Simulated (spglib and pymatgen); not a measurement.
Simulated powder pattern, Fe Kα, λ = 1.93735 Å (kinematic, ideal powder, no thermal factors, no anomalous dispersion; the 14 strongest lines at most, above 1 %, up to 2θ = 90°):

```json
[
 {"2θ (°)": "25.30", "I/Imax (%)": "1.9"},
 {"2θ (°)": "31.12", "I/Imax (%)": "2.0"},
 {"2θ (°)": "44.58", "I/Imax (%)": "1.2"},
 {"2θ (°)": "48.37", "I/Imax (%)": "3.7"},
 {"2θ (°)": "51.95", "I/Imax (%)": "6.2"},
 {"2θ (°)": "55.36", "I/Imax (%)": "100"},
 {"2θ (°)": "61.81", "I/Imax (%)": "24"},
 {"2θ (°)": "64.88", "I/Imax (%)": "11"},
 {"2θ (°)": "67.88", "I/Imax (%)": "7.4"},
 {"2θ (°)": "79.36", "I/Imax (%)": "1.0"},
 {"2θ (°)": "82.14", "I/Imax (%)": "1.7"},
 {"2θ (°)": "84.91", "I/Imax (%)": "3.8"}
]
```

**Question.** Which structure gives this pattern?
A) TiMo, Cmmm (No. 65), a = 3.1871 Å, b = 4.7209 Å, c = 4.2507 Å, α = β = γ = 90.00°
B) MoSe2, R3m, hexagonal axes (No. 160), a = b = 3.3201 Å, c = 20.5794 Å, α = β = 90.00°, γ = 120.00°
C) Fe25Mo4, I-43m (No. 217), a = b = c = 8.8467 Å, α = β = γ = 90.00°
D) Fe3Ge, Fm-3m (No. 225), a = b = c = 5.7512 Å, α = β = γ = 90.00°

**Answer.** C, Fe25Mo4, I-43m (No. 217), a = b = c = 8.8467 Å, α = β = γ = 90.00°

Other candidates: Fe3Ge, DFT-relaxed, Materials Project mp-20711; TiMo, DFT-relaxed, Materials Project mp-1216655; MoSe2, DFT-relaxed, Materials Project mp-7581.

The structure is the DFT-relaxed one (GGA, GGA+U or r2SCAN) of Materials Project entry mp-1193426. Analysis: spglib and pymatgen, 0.01 Å.
